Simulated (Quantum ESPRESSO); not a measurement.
Quantum ESPRESSO run on In (I4/mmm, 1 atom in the cell): self-consistent single point

Computed with PBE, GBRV 1.5 ultrasoft (PBE) pseudopotentials (plane waves; Quantum ESPRESSO 7.5).

Input as run:

```fortran
&control
  calculation = 'scf'
  prefix = 'scf'
  outdir = './out'
  pseudo_dir = './'
  tprnfor = .true.
  tstress = .true.
/
&system
  ibrav = 0
  nat = 1
  ntyp = 1
  ecutwfc = 40
  ecutrho = 200
  occupations = 'smearing'
  smearing = 'gaussian'
  degauss = 0.019992
/
&electrons
  conv_thr = 1e-10
  mixing_beta = 0.3
/
ATOMIC_SPECIES
In   114.8180  in_pbe_v1.4.uspp.F.UPF
ATOMIC_POSITIONS crystal
In    0.00000000    0.00000000    0.00000000
K_POINTS automatic
11 11 11  0 0 0
CELL_PARAMETERS bohr
  -3.06127506     3.06127506     4.68263362
   3.06127506    -3.06127506     4.68263362
   3.06127506     3.06127506    -4.68263362
```

Output (repeated stretches shortened):

```
     Message from routine setup:
     using ibrav=0 with symmetry is DISCOURAGED, use correct ibrav instead
     G-vector sticks info
     --------------------
     sticks:   dense  smooth     PW     G-vecs:    dense   smooth      PW
     Sum         655     511    173                 8417     6027    1163

     bravais-lattice index     =            0
     lattice parameter (alat)  =       6.3773  a.u.
     unit-cell volume          =     175.5314 (a.u.)^3
     number of atoms/cell      =            1
     number of atomic types    =            1
     number of electrons       =        13.00
     number of Kohn-Sham states=           11
     kinetic-energy cutoff     =      40.0000  Ry
     charge density cutoff     =     200.0000  Ry
     scf convergence threshold =      1.0E-10
     mixing beta               =       0.3000
     number of iterations used =            8  plain     mixing
     Exchange-correlation=  SLA  PW   PBX  PBC
                           (   1   4   3   4   0   0   0)

     crystal axes: (cart. coord. in units of alat)
               a(1) = (  -0.480027   0.480027   0.734267 )
               a(2) = (   0.480027  -0.480027   0.734267 )
               a(3) = (   0.480027   0.480027  -0.734267 )

     reciprocal axes: (cart. coord. in units 2 pi/alat)
               b(1) = (  0.000000  1.041607  0.680952 )
               b(2) = (  1.041607  0.000000  0.680952 )
               b(3) = (  1.041607  1.041607  0.000000 )

     ./in_pbe_v1.4.uspp.F.UPF
     Pseudo is Ultrasoft + core correction, Zval = 13.0
     Using radial grid of  889 points,  6 beta functions with:
     Q(r) pseudized with  6 coefficients,  rinner =    1.400   1.400   1.400
                                                       1.400   1.400

     atomic species   valence    mass     pseudopotential
     In               13.00   114.81800     In( 1.00)

     16 Sym. Ops., with inversion, found

   Cartesian axes

     site n.     atom                  positions (alat units)
         1        In     tau(   1) = (   0.0000000   0.0000000   0.0000000  )

     number of k points=   126  Gaussian smearing, width (Ry)=  0.0200

     Number of k-points >= 100: set verbosity='high' to print them.

     Dense  grid:     8417 G-vectors     FFT dimensions: (  30,  30,  30)

     Smooth grid:     6027 G-vectors     FFT dimensions: (  25,  25,  25)

     Initial potential from superposition of free atoms

     starting charge      11.5000, renormalised to      13.0000

     Self-consistent Calculation

     iteration #  1     ecut=    40.00 Ry     beta= 0.30
     Davidson diagonalization with overlap
     ethr =  1.00E-02,  avg # of iterations =  5.3

     total energy              =    -132.97027089 Ry
     estimated scf accuracy    <       4.21933579 Ry

     iteration #  2     ecut=    40.00 Ry     beta= 0.30
     Davidson diagonalization with overlap
     ethr =  1.00E-02,  avg # of iterations =  2.0

     total energy              =    -133.44737694 Ry
     estimated scf accuracy    <       0.21720582 Ry

     iteration #  3     ecut=    40.00 Ry     beta= 0.30
     Davidson diagonalization with overlap
     ethr =  1.67E-03,  avg # of iterations =  2.0

     total energy              =    -133.47355316 Ry
     estimated scf accuracy    <       0.01607647 Ry

   [... 6 blocks of this kind left out ...]

     iteration # 10     ecut=    40.00 Ry     beta= 0.30
     Davidson diagonalization with overlap
     ethr =  2.05E-12,  avg # of iterations =  4.0

     total energy              =    -133.47551079 Ry
     estimated scf accuracy    <          6.1E-10 Ry

     iteration # 11     ecut=    40.00 Ry     beta= 0.30
     Davidson diagonalization with overlap
     ethr =  2.05E-12,  avg # of iterations =  2.0

     End of self-consistent calculation

     Number of k-points >= 100: set verbosity='high' to print the bands.

     the Fermi energy is    10.3458 ev

!    total energy              =    -133.47551083 Ry
     estimated scf accuracy    <          1.3E-11 Ry
     smearing contrib. (-TS)   =      -0.00132316 Ry
     internal energy E=F+TS    =    -133.47418767 Ry

     The total energy is F=E-TS. E is the sum of the following terms:
     one-electron contribution =     -39.11323612 Ry
     hartree contribution      =      30.58411820 Ry
     xc contribution           =     -37.77943608 Ry
     ewald contribution        =     -87.16563367 Ry

     convergence has been achieved in  11 iterations

     Forces acting on atoms (cartesian axes, Ry/au):

     atom    1 type  1   force =     0.00000000    0.00000000    0.00000000

     Total force =     0.000000     Total SCF correction =     0.000000

          total   stress  (Ry/bohr**3)                   (kbar)     P=       12.14
   0.00009540  -0.00000000  -0.00000000           14.03       -0.00       -0.00
  -0.00000000   0.00009540  -0.00000000           -0.00       14.03       -0.00
  -0.00000000  -0.00000000   0.00005685           -0.00       -0.00        8.36

   JOB DONE.
```

The run converged in 11 iterations.

The starting cell comes from a database of computed structures (which also holds hypothetical and non-ambient phases and stackings), without a prior relaxation at this level. Its lattice was rescaled by a random factor within 2.5 % of one.
